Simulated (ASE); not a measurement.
AlN (zinc blende; a metastable form), cell Al32N32, begun in the crystal structure [in the run: mean temperature 309 K (target 300 K); density 3.18 g/cm³]; MD at a mean temperature of 309 K and a mean pressure of 0.1 GPa, 1.5 ps sampled (in preparation the cell's shape was held).

Nuclei are classical, so zero-point motion is missing.

Question: What list of vibrational (phonon) peaks (above a quarter of the tallest; of peaks within two resolution widths the taller alone); mean vibrational (phonon) frequency does ASE with the machine-learned potential CHGNet 0.3.0 give?

Answer: 
| Quantity | Value |
|---|---|
| list of vibrational (phonon) peaks (above a quarter of the tallest; of peaks within two resolution widths the taller alone) | 5.6, 9.0, 16.3, 20.3 THz (resolution 1.3 THz) |
| mean vibrational (phonon) frequency | 13.3 THz |
